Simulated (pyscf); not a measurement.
Structures and frequencies: ωB97X-D3(BJ)/def2-SVP in PySCF. Correlated levels are frozen-core, on RHF or UHF. ΔMP2 is the change of the MP2 total energy from the triple- to the quadruple-zeta basis.

Q: What is the homolytic dissociation enthalpy (298 K, CCSD(T)/def2-TZVPP + ΔMP2(QZVPP)) of the C–H bond of H₂C=CH–CH=O, to •H₂C–CH=C=O + H•?

A: C–H to •H₂C–CH=C=O + H•: 3.95 eV. The radicals are drawn with the spin at the cut bond; how far it spreads was not checked. Other isomers of •H₂C–CH=C=O were not searched in full and may lie lower. The CCSD(T) − MP2 part came from the unnamed code, without density fitting, on the same reference. A UHF reference is spin-contaminated (<S²> up to 0.86), which harms MP2 most.
